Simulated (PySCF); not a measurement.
Gas-phase reaction: 4 SiCl3F + Si = SiF4 + 4 SiCl3

Computed with PySCF and rigid-rotor harmonic-oscillator thermochemistry at 1 bar. † marks an energy on the PBE0/def2-TZVP geometry and frequencies; other levels use their own. 6-31G* has spherical d functions here. Open shells (unrestricted): Si (multiplicity 3, electronic degeneracy 9), SiCl3 (multiplicity 2); the rest are closed-shell singlets. Spin-orbit splitting is ignored; it lowers the true energy and changes the entropy of Si. B3LYP is the form with VWN-RPA correlation. The harmonic model lacks anharmonicity and excited electronic states, which grow with temperature; levels with a mode under 35 cm⁻¹ are left out.

| level | ΔE electronic, kJ | ΔH°(298 K), kJ | ΔS°(298 K), J/K | ΔG°(1000 K), kJ |
|---|---|---|---|---|
| B3LYP/6-31G* | 196 | 191 | 73 | 123 |
| HF/6-31G* | 201 | 196 | 70 | 131 |
| PBE/def2-TZVP† | 149 | 144 | 69 | 80 |
| PBE0/def2-SVP† | 199 | 194 | 69 | 130 |
| LDA/def2-TZVP† | 179 | 174 | 69 | 110 |
| ωB97M-V/def2-TZVP† | 249 | 244 | 69 | 181 |
| ωB97X-V/def2-TZVP† | 235 | 230 | 69 | 166 |
ΔH° is lowest at PBE/def2-TZVP† and highest at ωB97M-V/def2-TZVP†. No reference value is set beside these.
